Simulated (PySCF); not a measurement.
Gas-phase reaction: 3 GeHCl₃ → GeH₃Cl + 2 GeCl₄

Energies from PySCF, thermal terms from the rigid-rotor harmonic-oscillator model, ideal gas at 1 bar. † marks an energy on the PBE0/def2-TZVP geometry and frequencies; other levels use their own. CCSD(T) freezes the core. 6-31G* has spherical d functions here. All species are closed-shell singlets. B3LYP is the form with VWN-RPA correlation. Ge: all electrons, no relativistic terms. CCSD(T) isn't extrapolated to the basis-set limit.

| level | ΔH°(298 K), kJ |
|---|---|
| B3LYP/6-31G* | … |
| BLYP/def2-TZVP† | 24 |
| CCSD(T)/def2-SVP† | 11 |
| CCSD(T)/def2-TZVPP† | … |
| HF/def2-TZVP† | 26 |
| PBE/def2-SVP | … |
| r2SCAN/def2-TZVP† | 19 |
| LDA/def2-TZVP† | … |
| ωB97M-V/def2-TZVP† | 17 |
| ωB97X-V/def2-TZVP† | 18 |

Q: Fill in the missing entries.

A: 
- B3LYP/6-31G*, ΔH°(298 K), kJ: 23
- CCSD(T)/def2-TZVPP†, ΔH°(298 K), kJ: 15
- PBE/def2-SVP, ΔH°(298 K), kJ: 19
- LDA/def2-TZVP†, ΔH°(298 K), kJ: 19
